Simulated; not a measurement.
## Ba2Ge (model cell, started as cuprite): a soft mode frozen in

Which phase does Ba2Ge (model cell, started as cuprite) fall into along its unstable mode, and how much energy does it gain?

Program: an electronic-structure code. Level of theory: DFT PBEsol, scalar-relativistic, plane waves, PAW. Results are calculated unless marked as measured.

The structure was built from a prototype and need not be the compound's stable phase.

### Step 1. Starting point

The structure is cubic, space group Pn-3m (No. 224). The conventional cell has a = 7.104 Å, b = 7.104 Å, c = 7.104 Å, α = 90.00°, β = 90.00°, γ = 90.00°. Nearest to Ge lie 4 Ba at 3.08 Å. Ba has 2 Ge at 3.08 Å nearest. Farther neighbours are not listed.

### Step 2. The dispersion

The cell comes from relaxations at this level that are not shown. Stability and thermal properties need the whole zone. Linear response on a 2×2×2 q mesh gives force constants as far as a supercell of that size would.

File input.yaml:

```yaml
crystal:
  lattice:
    - [7.1039125546, 0.0, 0.0]
    - [0.0, 7.1039125546, 0.0]
    - [0.0, 0.0, 7.1039125546]
  atoms:
    - { symbol: Ge, position: [0.0, 0.0, 0.0] }
    - { symbol: Ge, position: [0.5, 0.5, 0.5] }
    - { symbol: Ba, position: [0.25, 0.25, 0.25] }
    - { symbol: Ba, position: [0.75, 0.75, 0.25] }
    - { symbol: Ba, position: [0.75, 0.25, 0.75] }
    - { symbol: Ba, position: [0.25, 0.75, 0.75] }
kpoints:
  mp_grid: { grid: [6, 6, 6] }
hamiltonian:
  xc: pbesol
scf:
  occupations: { method: methfessel_paxton, width: 0.2 }
output:
  eigenvalues: true
phonons:
  method: dfpt
  qmesh: [2, 2, 2]
  temperatures: { t_max: 1000, t_step: 50 }
  qpath:
    path:
      - [[0.0, 0.0, 0.0], [0.0, 0.5, 0.0], [0.5, 0.5, 0.0], [0.0, 0.0, 0.0], [0.5, 0.5, 0.5], [0.0, 0.5, 0.0]]
      - [[0.5, 0.5, 0.5], [0.5, 0.5, 0.0]]
    npoints: 10
```

Launch:

```console
$ dft run input.yaml --threads 8 --pin off --max-ram 14336MiB --backend cpu --events-out ev --progress --plain --runs-dir out
```

Numbers of over 12 decimals in the logs are rounded to 6 here.

Output:

```text
Warning: phonons: the dynamical matrix that this run interpolates holds no multipole term above the dipole-dipole one, and a site of this crystal is no centre of inversion, so its interpolated transverse optical and acoustic branches and sound speeds can stay off near Gamma, and the density of states and the thermodynamics with them. What a run solves at a wave vector of phonons.qpoints, Gamma apart, where the deck admits one, is free of this, and under fd what a larger phonons.supercell samples
Engine: dft, aarch64-unknown-linux-gnu
Pseudopotentials: kind: paw
Pseudopotential: Ge, paw, valence charge 14, recommended cutoff 420 eV (normal), Ge.paw
Pseudopotential: Ba, paw, valence charge 10, recommended cutoff 420 eV (normal), Ba.paw
Functional definition: PBEsol
  exchange = pbesol_x
  correlation = pbesol_c
Crystal: 6 atoms, lattice volume = 358.503 Å³
Basis set: ecut = 420 eV, 6979 PW (Γ), exchange–correlation on 96×96×96 points (8 copies of the dense FFT grid, shifted against one another)
Bands: 41, of which v1, the nominal top of the filled ones, is band 34 counted from 1 (33 counted from 0)
Symmetry: 48 space group operations
k-points: 20 of 216
Non-local potential: Ge, projectors of the file, l = 0: 2, l = 1: 2, l = 2: 3, l = 3: 1
Non-local potential: Ba, projectors of the file, l = 0: 3, l = 1: 2, l = 2: 2, l = 3: 2
PAW form: soft (Blöchl's): semilocal exchange-correlation on the pseudo side does not see the compensation charge
PAW frozen core: Ge, regenerated for the run's functional, and the local potential with it (the file was generated under x = pbe(κ = 0.804, μ = 0.219515), c = pbe(β = 0.066725))
PAW frozen core: Ba, regenerated for the run's functional, and the local potential with it (the file was generated under x = pbe(κ = 0.804, μ = 0.219515), c = pbe(β = 0.066725))
PAW one-centre angular grid: Ge, 590 points (default); XC on 64 Gauss nodes
PAW one-centre angular grid: Ba, 194 points (default); XC on 64 Gauss nodes
Initial density: superposition of atomic densities (neutral atoms: chi_scale 0, normalization atom), corrected by the library's trained network
Initial wavefunctions: pseudopotential atomic-orbital guess
Functional: x = pbesol(κ = 0.804, μ = 0.123457), c = pbesol(β = 0.046)
SCF iter   1: F=—  HF=-31956.668657 eV  |F-HF|=—  |Δ(HF+E_count)|=         —  Δρ=1.82e-3  dr2=1.70e-2  ethr=1.77e-3  ⟨swp⟩=9.5  Hψ=3850  notcnv=0
preconditioner: auto → Kerker (q_TF=auto, 2.068 Å⁻¹)  [metal: Δε(μ)=0.052 eV  Ē_g=3.276 eV  σ=0.200 eV  W_gap=0.21  n_scr=56 (ndim 8)  ℏωp=7.8 eV  f_vac=0.000  D(μ)=8.63/eV (n_scr^D=56)]
SCF iter   2: F=—  HF=-31956.665507 eV  |F-HF|=—  |Δ(HF+E_count)|=   3.15e-3  S|Δr|=    0.00e0  Δρ=1.15e-3  dr2=8.62e-3  ethr=2.49e-5  ⟨swp⟩=2.2  Hψ=1634  notcnv=0
SCF iter   3: F=—  HF=-31956.666006 eV  |F-HF|=—  |Δ(HF+E_count)|=   4.98e-4  S|Δr|=    0.00e0  Δρ=4.36e-4  dr2=1.59e-3  ethr=1.27e-5  ⟨swp⟩=2.3  Hψ=1512  notcnv=0
SCF iter   4: F=—  HF=-31956.666037 eV  |F-HF|=—  |Δ(HF+E_count)|=   3.14e-5  S|Δr|=    0.00e0  Δρ=2.50e-4  dr2=4.58e-4  ethr=2.34e-6  ⟨swp⟩=2.0  Hψ=1300  notcnv=0
SCF iter   5: F=—  HF=-31956.666049 eV  |F-HF|=—  |Δ(HF+E_count)|=   1.25e-5  S|Δr|=    0.00e0  Δρ=8.60e-5  dr2=3.85e-5  ethr=6.73e-7  ⟨swp⟩=2.0  Hψ=1419  notcnv=0
SCF iter   6: F=—  HF=-31956.666051 eV  |F-HF|=—  |Δ(HF+E_count)|=   1.38e-6  S|Δr|=    0.00e0  Δρ=2.81e-5  dr2=7.00e-6  ethr=5.66e-8  ⟨swp⟩=2.0  Hψ=1429  notcnv=0
SCF iter   7: F=—  HF=-31956.666047 eV  |F-HF|=—  |Δ(HF+E_count)|=   3.79e-6  S|Δr|=    0.00e0  Δρ=8.36e-6  dr2=6.26e-7  ethr=1.03e-8  ⟨swp⟩=2.0  Hψ=948  notcnv=0
SCF iter   8: F=—  HF=-31956.666188 eV  |F-HF|=—  |Δ(HF+E_count)|=   1.41e-4  S|Δr|=    0.00e0  Δρ=2.75e-6  dr2=5.95e-8  ethr=9.20e-10  ⟨swp⟩=2.0  Hψ=954  notcnv=0
SCF iter   9: F=—  HF=-31956.666188 eV  |F-HF|=—  |Δ(HF+E_count)|=   1.18e-9  S|Δr|=    0.00e0  Δρ=5.61e-7  dr2=2.30e-9  ethr=8.74e-11  ⟨swp⟩=2.9  Hψ=1498  notcnv=0
SCF iter  10: F=—  HF=-31956.666188 eV  |F-HF|=—  |Δ(HF+E_count)|=  1.60e-10  S|Δr|=    0.00e0  Δρ=1.24e-7  dr2=9.72e-11  ethr=3.39e-12  ⟨swp⟩=3.0  Hψ=1596  notcnv=0
SCF iter  11: F=-31956.666188 eV  HF=-31956.666188 eV  |F-HF|=3.64e-12  |Δ(HF+E_count)|=  3.64e-11  S|Δr|=    0.00e0  Δρ=3.30e-8  dr2=4.77e-12  ethr=1.00e-12  ⟨swp⟩=7.1  Hψ=4810  notcnv=0
SCF 1 converged in 11 iterations: F = -31956.666188 eV  dr2 = 4.77e-12
  greatest PAW one-centre occupation: 0.998 electrons in one spin orbital (limit 2), on the Ge atom at site 1 (counted from 0), in its partial waves of l = 2
Initial density: read from a saved state, or passed on in memory by an earlier SCF of this step, an earlier step, the calling program or the single point that the run made first
iter 1 solved again at ethr=2.55e-7 eV; its pass at ethr=3.10e-3 eV (dr2=1.73e-4 eV) is discarded
SCF iter   1: F=—  HF=-31956.666055 eV  |F-HF|=—  |Δ(HF+E_count)|=         —  Δρ=4.55e-7  dr2=1.80e-9  ethr=2.55e-7  ⟨swp⟩=5.2  Hψ=6610  notcnv=0
eigensolver tolerance schedule: the retry pair's looser diagonalisation over-reported the residual by 96376.30 of it (diagonalisation noise at an unbounded share of the residual, at the tolerance the schedule requests for it); recorded, not acted on — ethr = c·dr2/N_el stays at c = 1.0e-1
preconditioner: auto → Kerker (q_TF=auto, 2.068 Å⁻¹)  [metal: Δε(μ)=0.054 eV  Ē_g=3.281 eV  σ=0.200 eV  W_gap=0.22  n_scr=56 (ndim 8)  ℏωp=7.8 eV  f_vac=0.000  D(μ)=8.57/eV (n_scr^D=56)]
SCF iter   2: F=—  HF=-31956.666188 eV  |F-HF|=—  |Δ(HF+E_count)|=   1.33e-4  S|Δr|=    0.00e0  Δρ=2.25e-7  dr2=6.02e-10  ethr=2.64e-12  ⟨swp⟩=4.8  Hψ=2470  notcnv=0
SCF iter   3: F=—  HF=-31956.666188 eV  |F-HF|=—  |Δ(HF+E_count)|=  8.00e-11  S|Δr|=    0.00e0  Δρ=1.38e-7  dr2=1.95e-10  ethr=1.00e-12  ⟨swp⟩=1.6  Hψ=838  notcnv=0
SCF iter   4: F=—  HF=-31956.666188 eV  |F-HF|=—  |Δ(HF+E_count)|=  4.37e-11  S|Δr|=    0.00e0  Δρ=1.16e-7  dr2=1.16e-10  ethr=1.00e-12  ⟨swp⟩=1.0  Hψ=820  notcnv=0
SCF iter   5: F=—  HF=-31956.666188 eV  |F-HF|=—  |Δ(HF+E_count)|=  3.64e-12  S|Δr|=    0.00e0  Δρ=8.35e-8  dr2=6.14e-11  ethr=1.00e-12  ⟨swp⟩=1.0  Hψ=820  notcnv=0
SCF iter   6: F=—  HF=-31956.666188 eV  |F-HF|=—  |Δ(HF+E_count)|=  3.64e-12  S|Δr|=    0.00e0  Δρ=5.26e-8  dr2=1.09e-11  ethr=1.00e-12  ⟨swp⟩=1.6  Hψ=836  notcnv=0
SCF iter   7: F=-31956.666188 eV  HF=-31956.666188 eV  |F-HF|=2.55e-11  |Δ(HF+E_count)|=  3.64e-12  S|Δr|=    0.00e0  Δρ=3.76e-8  dr2=7.73e-12  ethr=1.00e-12  ⟨swp⟩=2.5  Hψ=1561  notcnv=0
SCF 2 converged in 7 iterations: F = -31956.666188 eV  dr2 = 7.73e-12
phonons: the bands overlap, so this run is a metal and interpolates without the dipole-dipole term. If the crystal is really an insulator or semiconductor, its LO-TO splitting is missing
NSCF: frozen V_eff on 20 k-points
NSCF: frozen V_eff on 68 k-points
DFPT response loops at q = (0, 0, 0) (fractional): preconditioner auto → Kerker (q_TF=auto, 2.068 Å⁻¹) (partly filled bands, converged f_vac=0.000); β = 1.00, the filter's whole step (`scf.mixing.beta` (0.50) is not read by the response loops under this deck's `scf.mixing.preconditioner`; to damp them name `kerker` or `kerker_dos`, under which they read `scf.mixing.beta`, and type it under 1.00, their step now; both keys bind the ground state too); Broyden in place of MSR1
NSCF: frozen V_eff on 224 k-points
DFPT response loops at q = (0, 0, -0.5) (fractional): mixed as the last ones told, above
NSCF: frozen V_eff on 224 k-points
DFPT response loops at q = (0, -0.5, -0.5) (fractional): mixed as the last ones told, above
NSCF: frozen V_eff on 136 k-points
DFPT response loops at q = (-0.5, -0.5, -0.5) (fractional): mixed as the last ones told, above
SCF converged after 11 iterations
Stability not checked: this state was not tested for a lower state beside it, because cold or Methfessel-Paxton smearing, or corrected tetrahedra, fill the levels in a way that the test cannot read (fill_not_monotonic; see scf.lower_state_search)
Free energy (F): -31956.666188 eV
Harris-Foulkes:  -31956.666188 eV  (|F-HF|=3.64e-12)
Internal energy: -31956.674132 eV  (E = F + TS)
E sigma→0 (E₀):  -31956.668174 eV
Entropy (-TS):   0.007944 eV (1.324 meV/atom)
Fermi energy:    4.377378 eV
--- Per-component energies (eV) ---
  E_band       = -770.153200
  E_kinetic    = 891.179041
  E_local      = -8364.970414  (includes V_loc(G=0)·N_el)
  E_nonlocal   = 1068.770553
  E_hartree    = 3531.905166
  E_xc         = -811.252571
  E_vxc        = -663.445825  (∫ρ·V_xc dr)
  E_paw        = -24515.056071  (= ΣΔE_a)
  E_vpaw       = -765.497410  (= ΣTr[D̂ρ^β])
  E_aug_tail   = 0.000605  (compensation charges beyond the density's cutoff)
  E_ewald      = -3759.692046
  E_core_change = 2.441605  (= ΣΔE_core)
  E_smearing   = 0.007944  (= −TS)
  E_closure    = 0.000000  (closes the sum)
  Σ components = -31956.666188   (vs F -31956.666188, Δ=0.00e0)
--- Band table (eV; the first three rows and the last of 20) ---
  k-point 0: bands = [... 30 lower, 2.8569, 3.0863, 4.8313, 4.8313, 5.0596, 5.0596, 5.0596, 5.3003, ... 3 higher]
  k-point 1: bands = [... 30 lower, 2.9501, 3.1472, 4.6410, 4.6946, 4.6946, 4.8800, 5.1964, 5.3018, ... 3 higher]
  k-point 2: bands = [... 30 lower, 3.2148, 3.2804, 4.1833, 4.1833, 4.4662, 4.8480, 5.0218, 5.5062, ... 3 higher]
  k-point 19: bands = [... 30 lower, 2.9650, 4.1974, 4.1974, 4.1974, 4.6166, 4.6166, 4.6166, 5.9874, ... 3 higher]
--- Phonons (Γ-DFPT): 2 representative perturbations + reference (Σ response iterations 6) ---
  ASR residual: 6.891e-5 → 0.000e0 eV/Å²; symmetrization residual: 6.486e-6 eV/Å²
  ASR residual per site (eV/Å²): 6.89e-5 6.89e-5 5.37e-5 5.37e-5 5.37e-5 5.37e-5
  Γ frequencies (cm⁻¹): -62.05 -62.05 -62.05 0.00 0.00 0.00 26.21 26.21 26.21 41.55 41.55 107.62 111.33 111.33 111.33 153.32 153.32 153.32
--- Phonons (arbitrary-q DFPT): 4 irreducible q on the 2×2×2 mesh ---
  q = [0.0000, 0.0000, 0.0000] (star 1, of the zone-centre solve; hermiticity 4.35e-6, symmetrization 2.36e-12): -62.05 -62.05 -62.05 -0.00 0.00 0.00 26.21 26.21 26.21 41.55 41.55 107.62 111.33 111.33 111.33 153.32 153.32 153.32
  q = [0.0000, 0.0000, -0.5000] (star 3, 4 solved perturbations in 284 linear systems a pass and spin channel, the states on 112 of 216 k-point pairs; hermiticity 3.76e-6, symmetrization 1.36e-8): -40.55 -40.55 -24.19 -24.19 -22.99 -22.99 15.66 15.66 32.66 32.66 53.80 53.80 105.03 105.03 133.13 133.13 155.18 155.18
  q = [0.0000, -0.5000, -0.5000] (star 3, 4 solved perturbations in 284 linear systems a pass and spin channel, the states on 112 of 216 k-point pairs; hermiticity 2.53e-6, symmetrization 2.93e-9): -35.40 -35.40 -34.86 -34.86 -23.32 -23.32 -7.12 -7.12 30.79 30.79 60.12 60.12 104.48 104.48 136.19 136.19 153.65 153.65
  q = [-0.5000, -0.5000, -0.5000] (star 1, 2 solved perturbations in 108 linear systems a pass and spin channel, the states on 68 of 216 k-point pairs; hermiticity 1.00e-6, symmetrization 1.76e-9): -40.81 -40.81 -30.92 -30.92 -30.92 -28.09 -28.09 -28.09 39.35 39.35 39.35 103.82 103.82 103.82 108.50 154.94 154.94 154.94
  sum rule: each row above includes the acoustic sum rule's correction from the zone centre's row sums; it moved no ω² by more than (0.51 cm⁻¹)²
  mesh force constants: q→R imaginary residual 2.47e-17; ASR residual 6.891e-5 → 0.000e0 eV/Å²; symmetrization residual 3.109e-15 eV/Å²
  interpolated dispersion: 62 rows × 18 modes
  density of states and harmonic sums: on the 10×10×10 q-mesh, interpolated from the force constants of a 2×2×2 supercell (no non-analytic term)
  largest difference from the sums on the solved wave vectors: F 3.07e-1 eV, S 3.77e-4 and C_V 7.04e-5 eV/K
  zero-point energy: 0.062022 eV/cell   skipped modes (ω ≤ 0): 347, of them read as no rigid motion or as one in doubt: 344 (6.181e0 modes/cell left out, lowest -62.05 cm⁻¹)   left out of the sums: 3.44e-1 of the cell's modes: C_V's classical limit lies that fraction below 3 k_B per atom; for a crystal, a wire or a layer, F and S can be off by more, and a phonons.interpolated_qmesh denser along its periods is the remedy for the sampling
```

It took 3.3 min on 8 threads of Arm Neoverse V2, shared host; peak memory 4.8 GiB.

This step gave:

| Property | Result |
| --- | --- |
| volume per atom | 59.75 Å³ |
| gap on the k-mesh | 0 eV |
| sum-rule residual before enforcement | 6.89e-5 eV/Å² |
| lowest frequency on the path | -62.05 cm⁻¹ |
| point group | m-3m |
| highest frequency on the path or at a solved wavevector | 155.2 cm⁻¹ |
| highest optical mode at the zone centre (no LO-TO term) | 153.3 cm⁻¹ |
| lowest optical zone-centre mode | -62.05 cm⁻¹ |
| lowest mode on the q mesh (acoustic modes at Γ apart) | -62.05 cm⁻¹ |

Frequencies (cm⁻¹) solved at each irreducible wavevector; negative means imaginary. Frequencies by wavevector, by row:

| q in reciprocal lattice units | star | mode 1 | mode 2 | mode 3 | mode 4 | mode 16 | mode 17 | mode 18 |
| --- | --- | --- | --- | --- | --- | --- | --- | --- |
| 0 0 0 | 1 | -62 | -62 | -62 | 0 | 153.3 | 153.3 | 153.3 |
| 0 0 -0.5 | 3 | -40.5 | -40.5 | -24.2 | -24.2 | 133.1 | 155.2 | 155.2 |
| 0 -0.5 -0.5 | 3 | -35.4 | -35.4 | -34.9 | -34.9 | 136.2 | 153.7 | 153.7 |
| -0.5 -0.5 -0.5 | 1 | -40.8 | -40.8 | -30.9 | -30.9 | 154.9 | 154.9 | 154.9 |

Interpolated from a 2×2×2 q mesh. The phonon branches at the labelled points (cm⁻¹):

```csv
point,branch 1,branch 2,branch 3,branch 4,branch 15,branch 16,branch 17,branch 18
Γ,-62,-62,-62,0,111,153,153,153
halfway,-54,-54,-52,-5,121,147,154,154
X,-41,-41,-24,-24,133,133,155,155
halfway,-39,-39,-34,-34,135,135,154,154
M,-35,-35,-35,-35,136,136,154,154
halfway,-55,-48,-38,-21,126,145,153,154
Γ,-62,-62,-62,0,111,153,153,153
halfway,-49,-49,-22,-22,125,146,154,154
R,-41,-41,-31,-31,108,155,155,155
halfway,-42,-40,-31,-29,126,145,154,155
X,-41,-41,-24,-24,133,133,155,155
jump to R,-41,-41,-31,-31,108,155,155,155
halfway,-39,-38,-33,-33,121,149,154,154
M,-35,-35,-35,-35,136,136,154,154
```

Symmetry leaves 4 wavevectors to solve. The lowest mode among them, the acoustic zeros apart, lies at Γ and is imaginary, 62.0i cm⁻¹, so the energy falls along it.

### Step 3. The mode frozen in, largest atomic shift 0 Å

The mode followed lies at q = (-0.5, -0.5, -0.5) with frequency 40.8i cm⁻¹ and is 2-fold degenerate, one of the unstable modes though not the softest. At small amplitude the distorted cell has space group no. 141 by a symmetry search on the positions. The undistorted cell that holds it gives the zero of energy on the same k mesh.

System of this step: Ba2Ge (model cell, started as cuprite). Symmetry: Pn-3m, No. 224, cubic system. Conventional cell: a = 7.104 Å, b = 7.104 Å, c = 7.104 Å, α = 90.00°, β = 90.00°, γ = 90.00°. Ge has 4 Ba at 3.08 Å nearest. Ba has 2 Ge at 3.08 Å nearest. Farther neighbours are not listed.

File input.yaml:

```yaml
crystal:
  lattice:
    - [7.1039125546, 7.1039125546, 0.0]
    - [7.1039125546, 0.0, 7.1039125546]
    - [7.1039125546, 0.0, -7.1039125546]
  atoms:
    - { symbol: Ge, position: [0.0, 0.0, 0.0] }
    - { symbol: Ge, position: [0.0, 0.5, 0.5] }
    - { symbol: Ge, position: [0.5, 0.25, 0.75] }
    - { symbol: Ge, position: [0.5, 0.75, 0.25] }
    - { symbol: Ba, position: [0.25, 0.125, 0.875] }
    - { symbol: Ba, position: [0.25, 0.625, 0.375] }
    - { symbol: Ba, position: [0.75, 0.125, 0.875] }
    - { symbol: Ba, position: [0.75, 0.625, 0.375] }
    - { symbol: Ba, position: [0.25, 0.625, 0.875] }
    - { symbol: Ba, position: [0.25, 0.125, 0.375] }
    - { symbol: Ba, position: [0.75, 0.125, 0.375] }
    - { symbol: Ba, position: [0.75, 0.625, 0.875] }
kpoints:
  mp_grid: { grid: [6, 6, 6] }
hamiltonian:
  xc: pbesol
scf:
  occupations: { method: methfessel_paxton, width: 0.2 }
output:
  forces: true
  stress: true
  eigenvalues: true
```

Output:

```text
[...]
Crystal: 12 atoms, lattice volume = 717.006 Å³
Basis set: ecut = 420 eV, 14067 PW (Γ), exchange–correlation on 144×144×144 points (8 copies of the dense FFT grid, shifted against one another)
Bands: 82, of which v1, the nominal top of the filled ones, is band 68 counted from 1 (67 counted from 0)
Symmetry: 96 space group operations
[...]
k-points: 16 of 216
[...]
k-point 0: bands = [... 64 lower, 4.1967, 4.1967, 4.6164, 4.6164, 4.6164, 4.8313, 4.8313, 5.0585, ... 10 higher]
  k-point 1: bands = [... 64 lower, 4.1688, 4.2053, 4.5599, 4.6702, 4.6702, 4.7045, 4.7045, 4.7243, ... 10 higher]
  k-point 2: bands = [... 64 lower, 4.1410, 4.1410, 4.3915, 4.4473, 4.4473, 4.4707, 4.8162, 4.8162, ... 10 higher]
  k-point 15: bands = [... 64 lower, 3.8797, 3.8797, 4.1182, 4.1182, 4.5219, 4.5219, 4.5693, 4.5693, ... 10 higher]
[key lines of the parts left out:]
SCF converged after 9 iterations
Free energy (F): -63913.326566 eV
Fermi energy:    4.376113 eV
P = ⅓ Tr σ = 0.0076 GPa (0.076 kbar)
```

Wall time 7.1 s (8 threads); peak memory 3.1 GiB; 54 s of CPU time.

This step gave:

```
pressure                         : 0.007649 GPa
energy from the undistorted cell : 0 meV/atom
```

The run ends at a pressure of 0.01 GPa.

### Step 4. The mode frozen in, largest atomic shift 0.6 Å

The atoms are moved along the unstable eigenvector, the largest shift by 0.6 Å, with the cell fixed.

File input.yaml:

```yaml
crystal:
  lattice:
    - [7.1039125546, 7.1039125546, 0.0]
    - [7.1039125546, 0.0, 7.1039125546]
    - [7.1039125546, 0.0, -7.1039125546]
  atoms:
    - { symbol: Ge, position: [0.0, 0.0, 0.0] }
    - { symbol: Ge, position: [0.0, 0.5, 0.5] }
    - { symbol: Ge, position: [0.5, 0.25, 0.75] }
    - { symbol: Ge, position: [0.5, 0.75, 0.25] }
    - { symbol: Ba, position: [0.1810382913, 0.1939617087, 0.9094808544] }
    - { symbol: Ba, position: [0.3189617087, 0.5560382913, 0.3405191456] }
    - { symbol: Ba, position: [0.8189617087, 0.0905191456, 0.8060382913] }
    - { symbol: Ba, position: [0.6810382913, 0.6594808544, 0.4439617087] }
    - { symbol: Ba, position: [0.1810382913, 0.625, 0.9094808544] }
    - { symbol: Ba, position: [0.3189617087, 0.125, 0.3405191456] }
    - { symbol: Ba, position: [0.8189617087, 0.0905191456, 0.375] }
    - { symbol: Ba, position: [0.6810382913, 0.6594808544, 0.875] }
kpoints:
  mp_grid: { grid: [6, 6, 6] }
hamiltonian:
  xc: pbesol
scf:
  occupations: { method: methfessel_paxton, width: 0.2 }
output:
  forces: true
  stress: true
  eigenvalues: true
```

Output:

```text
[...]
Crystal: 12 atoms, lattice volume = 717.006 Å³
Basis set: ecut = 420 eV, 14067 PW (Γ), exchange–correlation on 144×144×144 points (8 copies of the dense FFT grid, shifted against one another)
Bands: 82, of which v1, the nominal top of the filled ones, is band 68 counted from 1 (67 counted from 0)
Symmetry: 16 space group operations
[...]
k-points: 30 of 216
[...]
k-point 0: bands = [... 64 lower, 4.0373, 4.0373, 4.0399, 4.3871, 4.3871, 4.9834, 5.0694, 5.0694, ... 10 higher]
  k-point 1: bands = [... 64 lower, 3.9267, 4.0158, 4.1698, 4.3673, 4.3775, 4.9300, 4.9391, 5.0525, ... 10 higher]
  k-point 2: bands = [... 64 lower, 3.9972, 4.0227, 4.2017, 4.2656, 4.3511, 4.7491, 4.9215, 5.0878, ... 10 higher]
  k-point 29: bands = [... 64 lower, 3.7816, 3.7816, 4.0815, 4.0815, 4.5420, 4.5420, 4.7707, 4.7707, ... 10 higher]
[key lines of the parts left out:]
SCF converged after 10 iterations
Free energy (F): -63914.172480 eV
Fermi energy:    4.381625 eV
P = ⅓ Tr σ = -0.8989 GPa (-8.989 kbar)
```

Run time: 15 s. Hardware: 8 threads; peak memory 3.5 GiB.

This step gave:

* pressure: -0.8989 GPa
* energy from the undistorted cell: -69.89 meV/atom

The energy, extrapolated to zero smearing, is -69.89 meV/atom against the undistorted cell.

The run ends at a pressure of -0.90 GPa, with forces up to 0.22 eV/Å.

(Part 1 of 2 ends here.)

[Logs are printed without paths, hosts, clocks, repeated set-up lines and the standing remarks that a program may print on its own settings, such as how far it seeks lower states.]

[Hosts, paths, dates, database ids (printed as entryN), source tags and the programs' standing remarks are cut or masked in the printed files.]
